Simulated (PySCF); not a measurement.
Gas-phase reaction: Al(CH3)3 = AlCH3 + 2 CH3

Energies from PySCF, thermal terms from the rigid-rotor harmonic-oscillator model, ideal gas at 1 bar. † marks an energy on the PBE0/def2-TZVP geometry and frequencies; other levels use their own. MP2 freezes the core. 6-31G* has spherical d functions here. Open shells (unrestricted): CH3 (multiplicity 2); the rest are closed-shell singlets. B3LYP is the form with VWN-RPA correlation. AlCH3: computed as isolated molecules; such fragments, hydroxides, amides, oligomers or adducts are transient or little studied in the gas. MP2 isn't extrapolated to the basis-set limit.

```json
[
 {"level": "B3LYP/def2-TZVP†", "ΔH°(298 K), kJ": "___"},
 {"level": "HF/6-31G*", "ΔH°(298 K), kJ": "369"},
 {"level": "M06-2X/def2-TZVP†", "ΔH°(298 K), kJ": "___"},
 {"level": "MP2/def2-SVP†", "ΔH°(298 K), kJ": "___"},
 {"level": "PBE/def2-TZVP†", "ΔH°(298 K), kJ": "526"},
 {"level": "PBE0/def2-QZVP†", "ΔH°(298 K), kJ": "526"},
 {"level": "PBE0/def2-TZVP", "ΔH°(298 K), kJ": "___"},
 {"level": "r2SCAN/def2-TZVP†", "ΔH°(298 K), kJ": "519"},
 {"level": "ωB97M-V/def2-TZVP†", "ΔH°(298 K), kJ": "537"}
]
```

Task: Some entries are withheld; supply them.

Result: 
- B3LYP/def2-TZVP†, ΔH°(298 K), kJ: 495
- M06-2X/def2-TZVP†, ΔH°(298 K), kJ: 537
- MP2/def2-SVP†, ΔH°(298 K), kJ: 533
- PBE0/def2-TZVP, ΔH°(298 K), kJ: 524
